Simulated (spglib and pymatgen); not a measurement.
**CeCO$_{3}$F structure problem**

Space group P-62c (No. 190); a = b = 7.1611 Å, c = 9.8613 Å, α = β = 90.00°, γ = 120.00°

| atom | site | symmetry | x | y | z |
|---|---|---|---|---|---|
| Ce | 6g | .2. | 0.0000 | 0.3404 | 0.0000 |
| C | 6h | m.. | 0.3248 | 0.2916 | 0.2500 |
| O | 6h | m.. | 0.3198 | 0.1084 | 0.2500 |
| O | 12i | 1 | 0.3272 | 0.3821 | 0.1355 |
| F | 4f | 3.. | 0.6667 | 0.3333 | 0.0491 |
| F | 2a | 32. | 0.0000 | 0.0000 | 0.0000 |

Primitive lattice vectors (Å):
```
 7.1611   0.0000   0.0000
-3.5805   6.2017   0.0000
 0.0000   0.0000   9.8613
```

Compute the reciprocal basis b1, b2, b3 (a_i·b_j = 2π δ_ij).

rows in 1/Å:
```
0.8774  0.5066  0.0000
0.0000  1.0131  0.0000
0.0000  0.0000  0.6372
```

Zone volume 0.5664 Å⁻³.

Reduce the Γ-centred 4×4×4 Monkhorst–Pack mesh by symmetry and time reversal: how many points are left?

12 of 64.

The structure is the DFT-relaxed one (GGA, GGA+U or r2SCAN) of Materials Project entry mp-20288. Analysis: spglib and pymatgen, 0.01 Å.
